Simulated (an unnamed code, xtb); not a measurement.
Bond length: GFN2-xTB against PBE0 for 10 species with C–H bonds (Å; each level at its own relaxed geometries; xtb for GFN2-xTB; the unnamed code for the rest; where no basis is named, def2-TZVP; DFT functionals carry a dispersion term only where D3 is named).

```csv
species,quantity,GFN2-xTB
"Si(Me)2Cl2 (SMILES C[Si](C)(Cl)Cl), singlet",mean C–H bond,1.086
"GeH3(tBu) (SMILES C[C](C)(C)[GeH3]), singlet",mean C–H bond,1.090
"Al2(mu-Me)2H4, singlet",mean C–H bond,1.106
"SiH(Me)3 (SMILES C[SiH](C)C), singlet",mean C–H bond,1.086
"Ga(Me)3 (SMILES [CH3][Ga]([CH3])[CH3]), singlet",mean C–H bond,1.094
"Si(Me)3(OH) (SMILES C[Si](C)(C)O), singlet",mean C–H bond,1.086
"SiH2(Me)2 (SMILES C[SiH2]C), singlet",mean C–H bond,1.086
"Ga(Me)3(NH3), singlet",mean C–H bond,1.094
"Si(Me)4 (SMILES C[Si](C)(C)C), singlet",mean C–H bond,1.086
"Si(Me)2 (SMILES C[Si]C), singlet",mean C–H bond,1.090
```

Question: In which direction, and by how much, should these GFN2-xTB values differ from PBE0?

Answer: Over these rows GFN2-xTB lies above PBE0 in 2 and below it in 7. Mean signed difference -0.004 Å (median -0.006), mean absolute 0.006 Å. Range: -0.008 (Si(Me)3(OH) (SMILES C[Si](C)(C)O), singlet) to +0.010 (Al2(mu-Me)2H4, singlet); nearest: Ga(Me)3(NH3), singlet.

```tsv
species	quantity	GFN2-xTB	PBE	PBE0	GFN2-xTB − PBE0
Si(Me)3(OH) (SMILES C[Si](C)(C)O), singlet	mean C–H bond	1.086	1.100	1.093	-0.008
Si(Me)4 (SMILES C[Si](C)(C)C), singlet	mean C–H bond	1.086	1.101	1.094	-0.008
SiH(Me)3 (SMILES C[SiH](C)C), singlet	mean C–H bond	1.086	1.100	1.093	-0.007
Si(Me)2Cl2 (SMILES C[Si](C)(Cl)Cl), singlet	mean C–H bond	1.086	1.099	1.092	-0.006
SiH2(Me)2 (SMILES C[SiH2]C), singlet	mean C–H bond	1.086	1.100	1.093	-0.006
Si(Me)2 (SMILES C[Si]C), singlet	mean C–H bond	1.090	1.103	1.096	-0.006
GeH3(tBu) (SMILES C[C](C)(C)[GeH3]), singlet	mean C–H bond	1.090	1.102	1.095	-0.005
Ga(Me)3(NH3), singlet	mean C–H bond	1.094	1.101	1.094	0.000
Ga(Me)3 (SMILES [CH3][Ga]([CH3])[CH3]), singlet	mean C–H bond	1.094	1.100	1.093	+0.001
Al2(mu-Me)2H4, singlet	mean C–H bond	1.106	1.104	1.097	+0.010
```

PBE0 is itself an approximate functional, so these are differences between two approximations. How the rows were picked: each rests on the lowest structure that PBE0 found for a species, here main-group singlets alone whose bonds of this kind lie within 0.06 Å of each other, and only if it has the bonds drawn (isomer and cluster sets apart). 13 such values of this class stand on points that pass the checks (modes over 15 cm⁻¹, clear bonding, no singlet with degenerate open orbitals and, where defined, T1 under 0.022 for singlets or 0.03 for open shells and <S²> within 0.1 of the pure value); species with a large T1 in CCSD(T) are not taken. For 10 of them GFN2-xTB reaches like points (same bonds, angles within 12°, torsions within 30°, angle sums at three-coordinate atoms within 8°) that pass too; the other 3 are left out, so the spread may be understated. All of them are shown. Differences are taken before rounding.

GeH3(tBu) (SMILES C[C](C)(C)[GeH3]), singlet: The multiplicity was held at 1; other spin states were not compared, and one may lie lower.
